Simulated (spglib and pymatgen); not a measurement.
```cif
data_La4Pt4Si8
_chemical_formula_sum 'La4 Si8 Pt4'
_space_group_name_H-M_alt 'Cmcm'
_space_group_IT_number 63
_space_group_name_Hall '-C 2c 2'
_cell_length_a 4.34966
_cell_length_b 16.91551
_cell_length_c 4.27335
_cell_angle_alpha 90.000
_cell_angle_beta 90.000
_cell_angle_gamma 90.000
loop_
_atom_site_label
_atom_site_type_symbol
_atom_site_symmetry_multiplicity
_atom_site_Wyckoff_symbol
_atom_site_fract_x
_atom_site_fract_y
_atom_site_fract_z
_atom_site_occupancy
La1 La 4 c 0.00000 0.10535 0.75000 1
Si1 Si 4 c 0.00000 0.24957 0.25000 1
Si2 Si 4 c 0.00000 0.53601 0.25000 1
Pt1 Pt 4 c 0.00000 0.68048 0.25000 1
```

Compute the powder pattern for Cu Kα radiation (λ = 1.54184 Å).

Simulated powder pattern, Cu Kα, λ = 1.54184 Å (kinematic, ideal powder, no thermal factors, no anomalous dispersion; the 30 strongest lines at most, above 1 %, up to 2θ = 90°):

```
2θ (°)  d (Å)  I/Imax (%)             hkl
------  -----  ----------  --------------
10.46   8.458          43           (020)
21.01   4.229          11           (040)
25.87   3.444          16           (130)
29.72   3.006          49           (041)
29.78   3.000         100           (111)
33.42   2.682          19           (131)
33.56   2.670          60           (150)
38.25   2.353          23           (061)
39.80   2.265          16           (151)
41.52   2.175          27           (200)
42.30   2.137          26           (002)
48.01   1.895          10           (081)
48.05   1.894         6.9           (171)
50.25   1.816         5.6           (132)
51.89   1.762          21           (241)
53.08   1.725          14           (190)
55.04   1.668          30           (152)
57.62   1.600         9.5           (191)
57.72   1.597          14           (261)
58.70   1.573         5.7        (0 10 1)
60.77   1.524          18           (202)
65.31   1.429         8.1           (281)
68.57   1.369         9.6           (311)
69.68   1.349         9.2           (113)
70.10   1.342          12           (192)
70.69   1.333         7.1           (350)
74.44   1.274         5.8        (2 10 1)
80.21   1.197         6.2  (1 13 1)+(312)
84.47   1.147         5.5           (243)
85.97   1.131         8.8           (352)
```

The structure is the DFT-relaxed one (GGA, GGA+U or r2SCAN) of Materials Project entry mp-4283. Analysis: spglib and pymatgen, 0.01 Å.
